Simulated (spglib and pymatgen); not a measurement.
**Lu3(P3Pd10)2 in Fm-3m**

Space group Fm-3m (No. 225); a = 12.135 Å, b = 12.135 Å, c = 12.135 Å, α = 90.00°, β = 90.00°, γ = 90.00°

```
atom  site  symmetry       x       y       z
----  ----  --------  ------  ------  ------
Lu      8c      -43m  0.2500  0.2500  0.2500
Lu      4a      m-3m  0.0000  0.0000  0.0000
P      24e      4m.m  0.0000  0.0000  0.2635
Pd     32f       .3m  0.3832  0.3832  0.3832
Pd     48h      m.m2  0.0000  0.1722  0.1722
```

**Question.** Describe the stacking of atomic layers parallel to (001) and the surface mesh of an ideal cut.

**Answer.** Surface mesh 8.581 Å × 8.581 Å, angle 90.0°, area 73.63 Å². The stacking repeats (up to a lateral shift) every 6.067 Å. Layers (atoms within 0.1 Å grouped), per mesh:

```json
[
 {"layer": "1", "height (Å)": "0.00", "atoms": "Pd4", "gap to next (Å)": "0.67"},
 {"layer": "2", "height (Å)": "0.67", "atoms": "Pd4", "gap to next (Å)": "0.78"},
 {"layer": "3", "height (Å)": "1.45", "atoms": "P", "gap to next (Å)": "0.16"},
 {"layer": "4", "height (Å)": "1.62", "atoms": "Lu2", "gap to next (Å)": "0.16"},
 {"layer": "5", "height (Å)": "1.78", "atoms": "P", "gap to next (Å)": "0.78"},
 {"layer": "6", "height (Å)": "2.56", "atoms": "Pd4", "gap to next (Å)": "0.67"},
 {"layer": "7", "height (Å)": "3.23", "atoms": "Pd4", "gap to next (Å)": "1.42"},
 {"layer": "8", "height (Å)": "4.65", "atoms": "Lu P4 Pd4", "gap to next (Å)": "1.42"}
]
```

Coordinates from mp-1210990 of the Materials Project (computed, not measured). Worked out with spglib and pymatgen to 0.01 Å.
